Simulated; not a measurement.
**Sensitivity of a calculation on Ba3Sc (I4/mmm, 4 atoms in the cell) to its settings**

Ba₃Sc has the tetragonal space group I4/mmm (No. 139), Pearson symbol tI8. Cell: a = b = 5.670 Å, c = 12.631 Å, α = β = γ = 90.00°. Ba1 on 2b sees 4 Sc at 4.010 Å and 8 Ba at 4.244 Å and 4 Ba at 5.670 Å. Ba2 on 4d is surrounded by 4 Ba at 4.010 Å and 4 Ba at 4.244 Å and 4 Ba at 5.670 Å and 4 Sc at 4.244 Å. Sc on 2a is surrounded by 4 Ba at 4.010 Å and 8 Ba at 4.244 Å (cuboctahedral). (Neighbours: up to the widest gap in distance over summed covalent radii, below 1.35, at either atom.)
(The calculation used a cell of 4 atoms; values per cell refer to that cell.)

Base run A: PBE, self-consistent single point.

Its settings: basis.ecutwfc = 420 eV; kpoints.mp_grid.grid = 10 10 10; hamiltonian.xc = pbe; hamiltonian.pseudopotentials = {kind: paw} (the program's default PAW files); scf.occupations.method = fermi_dirac; scf.occupations.width = 0.05 eV.

The starting cell was generated: these elements placed on a structure prototype, without a prior relaxation; it need not be a known phase or ordering of this composition. The program's pressure includes its estimate of the finite-basis (Pulay) stress.

ΔF is the free energy per atom less that of run A. A dash stands where there is no value to compare (another energy zero or no entropy term, no result, no spin, no clean gap, or a mesh too coarse for one). Absolute energies have different zeros for different potentials, functionals, Hubbard and dispersion terms and are not compared across them.

Runs:
- B: magnetization.noncollinear: default → true; magnetization.spin_orbit: default → true [PBE with spin-orbit coupling]
- C: hamiltonian.xc: pbe → revpbe [revPBE]
- D: scf.convergence.dr2_threshold: default (1e-07 eV) → 0.01 eV
- E: scf.occupations.width: 0.05 eV → 0.3 eV
- F: kpoints.mp_grid.grid: 10 10 10 → 8 8 8; scf.occupations.width: 0.05 eV → 0.3 eV
- G: scf.self_checks: default → high
- H: scf.mixing.algorithm: default (the program chose MSR1) → anderson; scf.mixing.beta: default → 0.1
- I: scf.mixing.algorithm: default (the program chose MSR1) → broyden

```
run  ΔF (meV/atom)  pressure (GPa)  k-points  rough core time (s)
---  -------------  --------------  --------  -------------------
A             0.00           -0.43       102                   20
B                –           -0.44       102                  300
C                –            0.20       102                   20
D             0.00           -0.43       102                   30
E           -297.5            0.16       102                   30
F           -297.5            0.16        59                   20
G             0.00           -0.43       102                   30
H             0.00           -0.43       102                   20
I             0.00           -0.43       102                   20
```

Run C against A: The pressure goes from -0.43 to 0.20 GPa.

Run F against A: The free energy drops by 298 meV/atom and the pressure goes from -0.43 to 0.16 GPa.

Keys are those of the program.
